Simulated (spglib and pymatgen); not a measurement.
The cell below is in an arbitrary setting: basis, origin, orientation and order of atoms are not standard.

```
SmAsO4
1.0
    0.44061     8.35345     9.28414
    3.61238    -5.64522    -0.73716
    6.25690    -0.98211     3.35223
As O Sm
2 8 2
Cartesian
  2.10573   5.23252   8.16852
  8.38429  -2.50340   5.67205
  3.43414   6.00693   8.90280
  3.44351   2.36741   5.67493
  6.88231   5.09400  11.54405
  6.12947  -0.59822   5.78822
  5.99922  -5.73403   0.69709
  4.05020   0.10970   3.85934
  4.36055   3.32733   8.05235
  3.60772  -2.36488   2.29652
  5.23418   4.74146   9.84464
  5.25584  -2.01234   3.99593
```

Question: Find the space group, the conventional cell and the occupied Wyckoff positions.

Answer: Tetragonal, point group 4/m, Pearson symbol tI24; the primitive cell holds 12 atoms. Sites, in one of the equivalent choices of origin:

Space group I4₁/a, origin choice 1 (No. 88); a = 5.0671 Å, b = 5.0671 Å, c = 11.4234 Å, α = 90.00°, β = 90.00°, γ = 90.00°

```
atom  site  symmetry       x       y       z
----  ----  --------  ------  ------  ------
Sm      4a      -4..  0.0000  0.0000  0.0000
As      4b      -4..  0.0000  0.0000  0.5000
O      16f         1  0.2514  0.3586  0.0785
```

The structure is the DFT-relaxed one (GGA, GGA+U or r2SCAN) of Materials Project entry mp-13530. Worked out with spglib and pymatgen to 0.01 Å.
